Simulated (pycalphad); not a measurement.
# Effect of Mg content in Al-Cu-Mg

CALPHAD calculation (pycalphad, COST 507 light-alloy database (1999)), 1 atm. The database dates from 1999; later assessments differ in places, in temperatures and in the compounds included. Amounts are mole fractions of atoms.

```csv
alloy,liquidus (°C),first solid,solidus (°C),phases at 277 °C
Al-8.89Cu-1.91Mg (at.%),599,fcc,513,"fcc 0.72, ALCU_THETA 0.22, SPHASE 0.06"
Al-8.89Cu-3.82Mg (at.%),590,fcc,503,"fcc 0.70, ALCU_THETA 0.16, SPHASE 0.14"
Al-8.89Cu-5.73Mg (at.%),581,fcc,503,"fcc 0.68, SPHASE 0.22, ALCU_THETA 0.10"
Al-8.89Cu-7.64Mg (at.%),571,fcc,503,"fcc 0.66, SPHASE 0.29, ALCU_THETA 0.04"
Al-8.89Cu-11.46Mg (at.%),551,fcc,505,"fcc 0.63, SPHASE 0.34, TAU 0.03"
Al-8.89Cu-15.28Mg (at.%),528,fcc,477,"fcc 0.54, SPHASE 0.29, TAU 0.16"
```

Database names, with the compositions (at.%) that they take in these runs: ALCU_THETA: Al 67 Cu 32; SPHASE: Al 50 Cu 25 Mg 25; TAU: Al 49-52 Mg 39 Cu 8-11.
